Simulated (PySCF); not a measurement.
Gas-phase reaction: 6 ZnCH3 ⇌ 5 ZnH2 + Zn + 2 C3H4 (propyne)

Computed with PySCF (xtb for GFN2) and rigid-rotor harmonic-oscillator thermochemistry at 1 bar. † marks an energy on the PBE0/def2-TZVP geometry and frequencies; other levels use their own. MP2 and CCSD(T) freeze the core. 6-31G* has spherical d functions here. Open shells (unrestricted): ZnCH3 (multiplicity 2); the rest are closed-shell singlets. GFN2 has no spin-polarisation term. B3LYP is the form with VWN-RPA correlation. Zn: all electrons, no relativistic terms. ZnCH3, ZnH2: computed as isolated molecules; such fragments, hydroxides, amides, oligomers or adducts are transient or little studied in the gas. MP2 isn't extrapolated to the basis-set limit; its ΔH°(298 K) is -3.3 kJ in def2-SVP and 0.7 kJ in def2-TZVPP. CCSD(T) isn't extrapolated to the basis-set limit; its ΔH°(298 K) is -17.8 kJ in def2-SVP and -1.4 kJ in def2-TZVPP. The harmonic model lacks anharmonicity and excited electronic states, which grow with temperature; levels with a mode under 35 cm⁻¹ are left out.

| level | ΔE electronic, kJ | ΔH°(298 K), kJ | ΔS°(298 K), J/K | ΔG°(1000 K), kJ |
|---|---|---|---|---|
| B3LYP/6-31G* | 282 | 186 | 152 | 12 |
| CCSD(T)/def2-SVP† | 65 | -18 | 132 | -164 |
| CCSD(T)/def2-TZVPP† | 81 | -1 | 132 | -148 |
| GFN2-xTB | -591 | -685 | 124 | -827 |
| MP2/def2-SVP† | 79 | -3 | 132 | -150 |
| MP2/def2-TZVPP† | 83 | 1 | 132 | -146 |
| PBE/def2-SVP | 145 | 63 | 131 | -82 |
| PBE0/def2-TZVP | 160 | 78 | 132 | -68 |
| ωB97M-V/def2-TZVP† | 50 | -33 | 132 | -179 |
| ωB97X-V/def2-TZVP† | 52 | -31 | 132 | -177 |
ΔH° is lowest at GFN2-xTB and highest at B3LYP/6-31G*. No reference value is set beside these.
